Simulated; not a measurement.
Worked example: self-consistent single point of ZnCu₂SnS₄ (I-4, 8 atoms in the cell) in the unnamed code

Computed with PBE, PAW files (plane waves; the unnamed code).

The input file:

Input for the unnamed code:
```yaml
crystal:
  lattice:
    - [-2.705145, 2.705145, 5.411210]
    - [2.705145, -2.705145, 5.411210]
    - [2.705145, 2.705145, -5.411210]
  atoms:
    - { symbol: Zn, position: [0.750000, 0.250000, 0.500000] }
    - { symbol: Cu, position: [0.000000, 0.000000, 0.000000] }
    - { symbol: Cu, position: [0.250000, 0.750000, 0.500000] }
    - { symbol: Sn, position: [0.500000, 0.500000, 0.000000] }
    - { symbol: S, position: [0.364320, 0.371240, 0.477580] }
    - { symbol: S, position: [0.628760, 0.106340, 0.993080] }
    - { symbol: S, position: [0.893660, 0.886740, 0.522420] }
    - { symbol: S, position: [0.113260, 0.635680, 0.006920] }
kpoints:
  mp_grid: { grid: [5, 5, 5] }
hamiltonian:
  xc: pbe
  pseudopotentials: { paw: { folder: ./paw }, kind: paw }
scf:
  occupations: { method: fermi_dirac, width: 0.05 }
output:
  forces: true
  eigenvalues: true
  stress: true
```

Output, abridged:

```
WARN basis.ecutwfc = 420 eV, the default
WARN dft: RAYON_NUM_THREADS=1 ignored (pool sized by the plan → 1); use --threads N
Pseudopotentials: kind: paw
Pseudopotential: Zn, paw, valence charge 12
Pseudopotential: Cu, paw, valence charge 19
Pseudopotential: Sn, paw, valence charge 14
Pseudopotential: S, paw, valence charge 6
Crystal: 8 atoms, lattice volume = 158.393 Å³
Basis set: ecut = 420 eV, 3067 PW (Γ), exchange–correlation on 90×90×90 points (8 copies of the dense FFT grid, shifted against one another)
Bands: 53, of which v1, the nominal top of the filled ones, is band 44 counted from 1 (43 counted from 0)
Symmetry: 4 space group operations
Space group: I-4 (ITA 82), of the structure as read, at distance tolerance 5.4e-5 Å
k-points: 21 of 125 (time reversal used)
Initial density: superposition of atomic densities (chi_scale 0.1, normalization cell, long waves kept (reshape's long-wave potential 0.01 eV rms))
Initial wavefunctions: pseudopotential atomic-orbital guess
Eigensolver: davidson
Functional: x = pbe(κ = 0.804, μ = 0.2195149727645171), c = pbe(β = 0.06672455060314922)
SCF iter   1: F=—  HF=-26206.007608 eV  |F-HF|=—  |Δ(HF+E_count)|=         —  Δρ=4.05e-2  dr2=2.09e0  ethr=3.10e-3  ⟨swp⟩=8.3  Hψ=4838  notcnv=0  defer=7
all-band conjugate gradients solve this SCF's bands
preconditioner: auto → Resta (q_TF=auto, 2.474 Å⁻¹)
SCF iter   2: F=—  HF=-26205.706788 eV  |F-HF|=—  |Δ(HF+E_count)|=   3.01e-1  Δρ=1.85e-2  dr2=5.86e-1  ethr=2.37e-3  ⟨swp⟩=2.0  Hψ=1947  notcnv=0  defer=69
SCF iter   3: F=—  HF=-26205.661861 eV  |F-HF|=—  |Δ(HF+E_count)|=   4.49e-2  Δρ=1.53e-2  dr2=2.22e-1  ethr=6.66e-4  ⟨swp⟩=3.0  Hψ=2061  notcnv=0  defer=69
SCF iter   4: F=—  HF=-26205.598509 eV  |F-HF|=—  |Δ(HF+E_count)|=   6.34e-2  Δρ=3.24e-3  dr2=1.17e-2  ethr=2.52e-4  ⟨swp⟩=2.3  Hψ=1738  notcnv=0  defer=69
SCF iter   5: F=—  HF=-26205.603406 eV  |F-HF|=—  |Δ(HF+E_count)|=   4.90e-3  Δρ=8.63e-4  dr2=1.67e-3  ethr=1.33e-5  ⟨swp⟩=2.0  Hψ=1794  notcnv=0  defer=69
SCF iter   6: F=—  HF=-26205.604844 eV  |F-HF|=—  |Δ(HF+E_count)|=   1.44e-3  Δρ=6.72e-4  dr2=5.35e-4  ethr=1.90e-6  ⟨swp⟩=2.0  Hψ=1696  notcnv=0  defer=69
SCF iter   7: F=—  HF=-26205.604777 eV  |F-HF|=—  |Δ(HF+E_count)|=   6.78e-5  Δρ=2.59e-4  dr2=6.83e-5  ethr=6.09e-7  ⟨swp⟩=2.0  Hψ=1891  notcnv=0  defer=69
SCF iter   8: F=—  HF=-26205.604888 eV  |F-HF|=—  |Δ(HF+E_count)|=   1.11e-4  Δρ=5.74e-5  dr2=7.24e-6  ethr=7.76e-8  ⟨swp⟩=2.0  Hψ=1696  notcnv=0  defer=69
SCF iter   9: F=—  HF=-26205.604897 eV  |F-HF|=—  |Δ(HF+E_count)|=   9.00e-6  Δρ=1.69e-5  dr2=3.67e-7  ethr=8.23e-9  ⟨swp⟩=2.0  Hψ=1801  notcnv=0  defer=69
SCF iter  10: F=-26205.604897 eV  HF=-26205.604897 eV  |F-HF|=1.08e-8  |Δ(HF+E_count)|=   2.11e-7  Δρ=5.23e-6  dr2=3.68e-8  ethr=1.14e-10  ⟨swp⟩=14.0  Hψ=5882  notcnv=0
SCF 1 converged in 10 iterations: F = -26205.604897 eV  dr2 = 3.68e-8
SCF converged after 10 iterations
Free energy (F): -26205.604897 eV
Harris-Foulkes:  -26205.604897 eV  (|F-HF|=1.08e-8)
Internal energy: -26205.603730 eV  (E = F + TS)
E sigma→0 (E₀):  -26205.604314 eV
Entropy (-TS):   -0.001167 eV (-0.146 meV/atom)
Fermi energy:    8.325399 eV
--- Per-component energies (eV) ---
  E_band       = -1094.677812
  E_kinetic    = 1261.039285
  E_local      = -16239.080250  (includes V_loc(G=0)·N_el)
  E_nonlocal   = 2894.906679
  E_hartree    = 6952.471664
  E_xc         = -696.024679
  E_vxc        = -637.899796  (∫ρ·V_xc dr)
  E_paw        = -12339.558178  (= ΣΔE_a)
  E_vpaw       = -2278.590043  (= ΣTr[D̂ρ^β])
  E_aug_tail   = 0.002027  (compensation charges beyond the density's cutoff)
  E_ewald      = -8039.360277
  E_smearing   = -0.001167  (= −TS)
  E_closure    = -0.000000  (closes the sum)
  Σ components = -26205.604897   (vs F -26205.604897, Δ=0.00e0)
--- Forces (eV/Å), atoms counted from 1 ---
  atom   1  Zn     0.00000000     0.00000000     0.00000000
  atom   2  Cu     0.00000000     0.00000000     0.00000000
  atom   3  Cu     0.00000000     0.00000000     0.00000000
  atom   4  Sn     0.00000000     0.00000000     0.00000000
  atom   5  S     -0.07630297    -0.13050167     0.08998326
  atom   6  S     -0.13050167     0.07630297    -0.08998326
  atom   7  S      0.07630297     0.13050167     0.08998326
  atom   8  S      0.13050167    -0.07630297    -0.08998326
  max |Σ_I F_I| component: 8.33e-17 eV/Å
--- Stress (GPa, compression-positive) ---
        2.481629       0.000000      -0.000000
       -0.000000       2.481629      -0.000000
       -0.000000      -0.000000       2.451750
  P = ⅓ Tr σ = 2.4717 GPa (24.717 kbar)
  The stress holds the Pulay correction. Without it, at fixed plane waves, as pw.x and ABINIT print it: P = 2.4128 GPa
--- Band table (eV; the first three rows and the last of 21) ---
  k-point 0: bands = ["-103.5402", "-103.5198", "-60.9917", "-60.9270", "-60.9270", "-60.9086", "-60.9086", "-60.8941", "-14.1147", "-14.1103", "-14.1103", "-14.0330", "-14.0274", "-6.4165", "-4.8890", "-4.8725", "-4.8725", "0.0907", "1.0145", [...]
  k-point 1: bands = ["-103.5402", "-103.5198", "-60.9917", "-60.9270", "-60.9270", "-60.9086", "-60.9086", "-60.8941", "-14.1151", "-14.1106", "-14.1104", "-14.0326", "-14.0272", "-6.2053", "-5.0525", "-4.9817", "-4.8910", "0.1761", "1.0257", [...]
  k-point 2: bands = ["-103.5402", "-103.5198", "-60.9917", "-60.9270", "-60.9270", "-60.9086", "-60.9086", "-60.8941", "-14.1158", "-14.1110", "-14.1106", "-14.0319", "-14.0269", "-5.7371", "-5.2701", "-5.1465", "-5.0435", "0.0775", "0.9991", [...]
  k-point 20: bands = ["-103.5402", "-103.5198", "-60.9917", "-60.9270", "-60.9270", "-60.9086", "-60.9086", "-60.8941", "-14.1150", "-14.1103", "-14.1101", "-14.0329", "-14.0273", "-5.8432", "-5.5146", "-5.0528", "-4.8826", "0.0809", "0.9689", [...]
```

The run converged in 10 iterations.

The starting cell comes from a database of computed structures (which also holds hypothetical and non-ambient phases and stackings), without a prior relaxation at this level. Spin polarisation is off. The unnamed code's pressure includes its estimate of the finite-basis (Pulay) stress. A gap is left out here, as mesh or smearing make it unsure.
